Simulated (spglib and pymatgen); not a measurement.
```
CELL_PARAMETERS angstrom
      5.74213     0.00000     0.00000
     -2.87106     4.97283     0.00000
      0.00000     0.00000     6.81586
ATOMIC_POSITIONS crystal
  K  0.66667 0.33333 0.75000
  K  0.33333 0.66667 0.25000
  K  0.00000 0.00000 0.50000
  K  0.00000 0.00000 0.00000
  C  0.33333 0.66667 0.75000
  C  0.66667 0.33333 0.25000
  O  0.59378 0.79689 0.75000
  O  0.40622 0.20311 0.25000
  O  0.79689 0.59378 0.25000
  O  0.20311 0.40622 0.75000
  O  0.20311 0.79689 0.75000
  O  0.79689 0.20311 0.25000
```

Convert this structure to an XYZ file.


```xyz
12
Lattice="5.7421 0.0000 0.0000 -2.8711 4.9728 0.0000 0.0000 0.0000 6.8159" Properties=species:S:1:pos:R:3 pbc="T T T"
K      2.8711     1.6576     5.1119
K      0.0000     3.3152     1.7040
K      0.0000     0.0000     3.4079
K      0.0000     0.0000     0.0000
C      0.0000     3.3152     5.1119
C      2.8711     1.6576     1.7040
O      1.1216     3.9628     5.1119
O      1.7494     1.0100     1.7040
O      2.8711     2.9528     1.7040
O      0.0000     2.0201     5.1119
O     -1.1216     3.9628     5.1119
O      3.9927     1.0100     1.7040
```

The structure is the DFT-relaxed one (GGA, GGA+U or r2SCAN) of Materials Project entry mp-10662. Worked out with spglib and pymatgen to 0.01 Å.
